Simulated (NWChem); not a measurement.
```json
[
 {"": "A", "SMILES": "[OH][AlH][F]", "formula": "AlH2OF", "geometry optimised at": "PBE0/def2-SVP"},
 {"": "B", "SMILES": "S[TeH]", "formula": "H2TeS", "geometry optimised at": "PBE0/def2-SVP"},
 {"": "C", "SMILES": "C[O][Mg][CH3]", "formula": "C2H6MgO", "geometry optimised at": "PBE0/def2-SVP"},
 {"": "D", "SMILES": "[I][PbH]", "formula": "PbHI, singlet", "geometry optimised at": "PBE-D3(BJ)/def2-SVP"}
]
```

Question: Rank by dipole moment, lowest first, as NWChem gives it at M06-L/def2-TZVP; def2 core potentials past Kr. Flexible species stand in one conformer each, which need not be the lowest.

Answer: C (0.39 D), A (0.87 D), B (1.20 D), D (3.39 D)
